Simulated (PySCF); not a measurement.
Gas-phase reaction: PbCl₄ + F₂ ⇌ PbF₂ + 2 Cl₂

Method: PySCF energies plus ideal-gas RRHO corrections (1 bar). 'Table' is the NASA 1993 thermochemical table (part measured, part estimated). The levels and the table disagree on Pb(II) against Pb(IV) halides; the missing spin-orbit coupling or old entries may matter. † marks an energy on the PBE0/def2-TZVP geometry and frequencies. CCSD(T) freezes the core. All species are closed-shell singlets. B3LYP is the form with VWN-RPA correlation. Pb: scalar-relativistic def2 core potential, no spin-orbit coupling. For this reaction the table lies outside the span of B3LYP, CCSD(T), M06-2X, MP2, PBE0, r2SCAN, ωB97M-V, ωB97X-V in their largest bases here; which side is off was not settled. CCSD(T) isn't extrapolated to the basis-set limit; its ΔH°(298 K) is -89.8 kJ in def2-SVP and -149.8 kJ in def2-TZVPP. The harmonic model lacks anharmonicity and excited electronic states, which grow with temperature; levels with a mode under 35 cm⁻¹ are left out. Soft modes under 120 cm⁻¹ make the harmonic entropy rough for PbCl₄. The table's entry may be an old estimate for PbCl₄, PbF₂ (not checked at source).

log10 K (1 bar standard state):

```tsv
T (K)	table	B3LYP/def2-TZVP†	CCSD(T)/def2-SVP†	CCSD(T)/def2-TZVPP†
800	0.2	20.3	13.5	17.5
1400	3.2	14.6	10.8	13.0
1600	3.7	13.7	10.3	12.3
2000	4.3	12.3	9.6	11.2
2500	4.8	11.2	9.0	10.3
```
Ten kJ in ΔG° is worth 0.65 decades in K at 800 K and 0.21 at 2500 K.
